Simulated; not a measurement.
DFT, PBE, plane waves, the program's default PAW files: CsZn4P3, atoms displaced (from the phase in space group 123, mp-1101093) (P3Zn4Cs), 8 atoms. Basis and mesh were picked for this test and aren't claimed converged.

```json
{
  "cell": "4.05, 4.05, 10.43 Å; 90, 90, 90°",
  "distance_to_the_nearest_atom": "2.36 to 3.66 Å",
  "task": "single point",
  "k mesh": "6×6×4",
  "hamiltonian.xc": "pbe",
  "kind_of_files": "paw",
  "scf.occupations.method": "fermi_dirac",
  "scf.occupations.width": "0.05 eV",
  "output.forces": "true",
  "binding of workers (--pin)": "off",
  "k-point pools (--kpoint-pools)": "1",
  "memory maximum (--max-ram)": "8GiB",
  "accuracy": "medium (default)",
  "basis.precision": "auto (default)",
  "basis.xc_grid": "2 (default)",
  "scf.mixing.algorithm": "auto (default)",
  "scf.mixing.preconditioner": "auto (default)",
  "scf.convergence.dr2_threshold": "1.71488e-07 (default)",
  "scf.lower_state_search": "light (default)",
  "k-points after symmetry": "76",
  "bands_at_the_start": "44",
  "electrons": "72",
  "plane waves at Γ": "3355",
  "cutoff (eV)": "420",
  "FFT grid": "30×30×72",
  "symmetry_operations": "1"
}
```

One run each.

All on 4 threads. Base settings, kept where nothing else is said: scf.eigensolver.kind = auto (default), scf.eigensolver.mixed_precision = false (default), scf.eigensolver.cushion = auto (default), scf.eigensolver.full_accuracy = false (default), scf.algorithm = auto (default) (scf.eigensolver.max_subspace_factor, scf.eigensolver.real_solve not set). The settings tried:
- scf.eigensolver.kind = davidson
- scf.algorithm = direct_min
- scf.eigensolver.kind = davidson, scf.eigensolver.max_subspace_factor = 2
- scf.eigensolver.full_accuracy = true
- the base settings
- scf.eigensolver.kind = davidson, scf.eigensolver.max_subspace_factor = 6
- scf.eigensolver.mixed_precision = true
- scf.eigensolver.real_solve = false
- scf.eigensolver.kind = davidson, scf.eigensolver.mixed_precision = true
- scf.algorithm = density_mixing
- scf.eigensolver.kind = davidson, scf.eigensolver.cushion = true

Task: Predict which of these converge in the fewest applications of H to a band.

Result: Fewest applications of H to a band, with those close behind: scf.eigensolver.real_solve = false (64867); the base settings (65033); scf.algorithm = density_mixing (65033). Most among those that reach the base run's result: scf.algorithm = direct_min (190366). All converged.

```json
[
 {"setting": "scf.eigensolver.real_solve = false", "applications of H to a band": "64867", "SCF iterations (all cycles of the run, searches included)": "8", "end": "converged"},
 {"setting": "the base settings", "applications of H to a band": "65033", "SCF iterations (all cycles of the run, searches included)": "8", "end": "converged"},
 {"setting": "scf.algorithm = density_mixing", "applications of H to a band": "65033", "SCF iterations (all cycles of the run, searches included)": "8", "end": "converged"},
 {"setting": "scf.eigensolver.kind = davidson", "applications of H to a band": "86718", "SCF iterations (all cycles of the run, searches included)": "7", "end": "converged"},
 {"setting": "scf.eigensolver.kind = davidson, scf.eigensolver.max_subspace_factor = 6", "applications of H to a band": "86789", "SCF iterations (all cycles of the run, searches included)": "7", "end": "converged"},
 {"setting": "scf.eigensolver.kind = davidson, scf.eigensolver.mixed_precision = true", "applications of H to a band": "87719", "SCF iterations (all cycles of the run, searches included)": "7", "end": "converged"},
 {"setting": "scf.eigensolver.mixed_precision = true", "applications of H to a band": "87719", "SCF iterations (all cycles of the run, searches included)": "7", "end": "converged"},
 {"setting": "scf.eigensolver.kind = davidson, scf.eigensolver.cushion = true", "applications of H to a band": "97563", "SCF iterations (all cycles of the run, searches included)": "8", "end": "converged"},
 {"setting": "scf.eigensolver.kind = davidson, scf.eigensolver.max_subspace_factor = 2", "applications of H to a band": "112082", "SCF iterations (all cycles of the run, searches included)": "10", "end": "converged"},
 {"setting": "scf.eigensolver.full_accuracy = true", "applications of H to a band": "140692", "SCF iterations (all cycles of the run, searches included)": "7", "end": "converged"},
 {"setting": "scf.algorithm = direct_min", "applications of H to a band": "190366", "SCF iterations (all cycles of the run, searches included)": "6", "end": "converged"}
]
```

An iteration's cost differs between solvers, so these counts don't give the time.

Keys are those of the program.
